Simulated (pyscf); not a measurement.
Single points on ωB97X-D3(BJ)/def2-SVP structures (PySCF, gas phase).

Q: How much does it cost (ΔH, 298 K, ωB97M-D3(BJ)/def2-TZVP) to split H₃C–N(CH₃)–Ge(NH₂)(NH₂)–NH₂ (SMILES C[N](C)[Ge]([NH2])([NH2])[NH2]) at its Ge–N bond into H₃C–N•–CH₃ + H₂N–Ge•(NH₂)–NH₂?

A: Ge–N to H₃C–N•–CH₃ + H₂N–Ge•(NH₂)–NH₂: 3.27 eV. The 7 functionals that were run give +2.81 (PBE) to +3.45 eV (M06-2X). H₃C–N•–CH₃ lies 0.44 eV over its isomer H₃C–CH•–NH₂, and others may lie lower still (electronic energy, ωB97M-D3(BJ)). Other isomers of H₂N–Ge•(NH₂)–NH₂ were not searched in full and may lie lower. Elements up to Kr have no core potential and no relativistic terms here.
